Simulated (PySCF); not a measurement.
Gas-phase reaction: 4 Ge(CH₃)₄ + 3 CH₄ ⇌ 4 CH₃GeH₃ + 3 CH₃C(CH₃)₂CH₃

Method: PySCF energies plus ideal-gas RRHO corrections (1 bar). † marks an energy on the PBE0/def2-TZVP geometry and frequencies; other levels use their own. 6-31G* has spherical d functions here. All species are closed-shell singlets. B3LYP is the form with VWN-RPA correlation. Ge: all electrons, no relativistic terms. The harmonic model lacks anharmonicity and excited electronic states, which grow with temperature; levels with a mode under 35 cm⁻¹ are left out. Internal rotation in Ge(CH₃)₄, CH₃GeH₃, CH₃C(CH₃)₂CH₃ is treated as a harmonic vibration of one conformer, which makes the entropy rough.

ΔH° and ΔS° at 298 K: B3LYP/6-31G* 237 kJ, -83 J/K; B3LYP/def2-TZVP† 320 kJ, -76 J/K; BLYP/def2-TZVP† 335 kJ, -76 J/K.

### Question
With the heat capacities included, give log10 K (1 bar) at 600, 800, 1200, 1600, 1800 K from B3LYP/6-31G*, B3LYP/def2-TZVP†, BLYP/def2-TZVP†.

### Answer
```
T (K)  B3LYP/6-31G*  B3LYP/def2-TZVP†  BLYP/def2-TZVP†
-----  ------------  ----------------  ---------------
600           -25.6             -32.5            -33.8
800           -20.8             -25.9            -26.9
1200          -15.9             -19.3            -19.9
1600          -13.4             -15.9            -16.4
1800          -12.5             -14.8            -15.2
```
